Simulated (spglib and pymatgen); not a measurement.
SmGePt structure problem

An unreduced description of a crystal follows.

```xyz
12
Lattice="0.0000 0.0000 -7.6291 -7.1985 0.0000 7.6291 7.1985 4.4085 7.6291" Properties=species:S:1:pos:R:3 pbc="T T T"
Ge     1.9036     1.7678     2.2205
Ge    -1.6956     1.7678     7.3635
Ge     6.3923     3.9721     3.5489
Ge     2.7931     3.9721     6.0351
Pt    -0.9158     1.7678     2.2434
Pt     2.6834     1.7678    -0.2885
Pt     5.6125     3.9721     6.0580
Pt     2.0133     3.9721    11.1551
Sm     4.1201     3.9721     8.9551
Sm     0.5766     1.7678     5.1406
Sm    -3.0226     1.7678     4.4434
Sm     0.5209     3.9721     8.2580
```

### Question
Find the space group, the conventional cell and the occupied Wyckoff positions.

### Answer
Orthorhombic, point group mmm, Pearson symbol oP12; the primitive cell holds 12 atoms. Sites, in one of the equivalent choices of origin:

Space group Pnma (No. 62); a = 7.198 Å, b = 4.408 Å, c = 7.629 Å, α = β = γ = 90.00°

```json
[
 {"atom": "Sm", "site": "4c", "symmetry": ".m.", "x": "0.4961", "y": "0.2500", "z": "0.2043"},
 {"atom": "Ge", "site": "4c", "symmetry": ".m.", "x": "0.1882", "y": "0.7500", "z": "0.0871"},
 {"atom": "Pt", "site": "4c", "symmetry": ".m.", "x": "0.2035", "y": "0.2500", "z": "0.9159"}
]
```

Structure: Materials Project mp-20293, relaxed with DFT. Worked out with spglib and pymatgen to 0.01 Å.
